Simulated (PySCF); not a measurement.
B(All)(Cl)(H) (C₃H₆BCl), SMILES C=CCBCl.

Coordinates come from a PBE-D3(BJ)/def2-SVP optimisation. Other conformers were not sampled.

The numbers are results of PySCF with PBE-D3(BJ)/def2-SVP, not measurements.

Frequencies are harmonic and unscaled.

```json
[
 {"mode": "1", "ν (cm⁻¹)": "28", "IR (km/mol)": "0.2", "moving atoms (share of kinetic energy)": "C 50 %, Cl 21 %, H 19 %, B 10 %"},
 {"mode": "2", "ν (cm⁻¹)": "112", "IR (km/mol)": "0.0", "moving atoms (share of kinetic energy)": "H 43 %, C 31 %, B 25 %"},
 {"mode": "3", "ν (cm⁻¹)": "205", "IR (km/mol)": "0.3", "moving atoms (share of kinetic energy)": "H 39 %, C 32 %, B 20 %, Cl 9 %"},
 {"mode": "4", "ν (cm⁻¹)": "314", "IR (km/mol)": "2.5", "moving atoms (share of kinetic energy)": "C 38 %, Cl 32 %, H 23 %"},
 {"mode": "5", "ν (cm⁻¹)": "410", "IR (km/mol)": "3.5", "moving atoms (share of kinetic energy)": "C 47 %, H 45 %"},
 {"mode": "6", "ν (cm⁻¹)": "565", "IR (km/mol)": "1.4", "moving atoms (share of kinetic energy)": "H 70 %, C 17 %, B 9 %"},
 {"mode": "7", "ν (cm⁻¹)": "609", "IR (km/mol)": "16.4", "moving atoms (share of kinetic energy)": "H 71 %, C 26 %"},
 {"mode": "8", "ν (cm⁻¹)": "818", "IR (km/mol)": "61.2", "moving atoms (share of kinetic energy)": "B 53 %, H 23 %, Cl 16 %, C 8 %"},
 {"mode": "9", "ν (cm⁻¹)": "855", "IR (km/mol)": "12.5", "moving atoms (share of kinetic energy)": "H 59 %, B 24 %, C 16 %"},
 {"mode": "10", "ν (cm⁻¹)": "887", "IR (km/mol)": "33.9", "moving atoms (share of kinetic energy)": "H 71 %, C 28 %"},
 {"mode": "11", "ν (cm⁻¹)": "905", "IR (km/mol)": "12.3", "moving atoms (share of kinetic energy)": "H 51 %, C 38 %, B 10 %"},
 {"mode": "12", "ν (cm⁻¹)": "965", "IR (km/mol)": "8.5", "moving atoms (share of kinetic energy)": "H 69 %, C 23 %"},
 {"mode": "13", "ν (cm⁻¹)": "991", "IR (km/mol)": "13.6", "moving atoms (share of kinetic energy)": "H 88 %, C 10 %"},
 {"mode": "14", "ν (cm⁻¹)": "1039", "IR (km/mol)": "30.2", "moving atoms (share of kinetic energy)": "H 59 %, B 25 %, C 16 %"},
 {"mode": "15", "ν (cm⁻¹)": "1069", "IR (km/mol)": "39.5", "moving atoms (share of kinetic energy)": "H 73 %, C 17 %, B 10 %"},
 {"mode": "16", "ν (cm⁻¹)": "1147", "IR (km/mol)": "52.7", "moving atoms (share of kinetic energy)": "H 52 %, C 45 %"},
 {"mode": "17", "ν (cm⁻¹)": "1241", "IR (km/mol)": "125.1", "moving atoms (share of kinetic energy)": "H 48 %, C 32 %, B 19 %"},
 {"mode": "18", "ν (cm⁻¹)": "1271", "IR (km/mol)": "25.3", "moving atoms (share of kinetic energy)": "H 77 %, C 21 %"},
 {"mode": "19", "ν (cm⁻¹)": "1336", "IR (km/mol)": "18.5", "moving atoms (share of kinetic energy)": "H 92 %, C 8 %"},
 {"mode": "20", "ν (cm⁻¹)": "1382", "IR (km/mol)": "5.1", "moving atoms (share of kinetic energy)": "H 83 %, C 17 %"},
 {"mode": "21", "ν (cm⁻¹)": "1669", "IR (km/mol)": "24.3", "moving atoms (share of kinetic energy)": "C 88 %, H 12 %"},
 {"mode": "22", "ν (cm⁻¹)": "2572", "IR (km/mol)": "106.4", "moving atoms (share of kinetic energy)": "H 91 %, B 9 %"},
 {"mode": "23", "ν (cm⁻¹)": "2895", "IR (km/mol)": "15.1", "moving atoms (share of kinetic energy)": "H 94 %"},
 {"mode": "24", "ν (cm⁻¹)": "3031", "IR (km/mol)": "4.3", "moving atoms (share of kinetic energy)": "H 92 %, C 8 %"},
 {"mode": "25", "ν (cm⁻¹)": "3067", "IR (km/mol)": "11.4", "moving atoms (share of kinetic energy)": "H 94 %"},
 {"mode": "26", "ν (cm⁻¹)": "3076", "IR (km/mol)": "6.5", "moving atoms (share of kinetic energy)": "H 92 %, C 8 %"},
 {"mode": "27", "ν (cm⁻¹)": "3169", "IR (km/mol)": "9.0", "moving atoms (share of kinetic energy)": "H 89 %, C 11 %"}
]
```
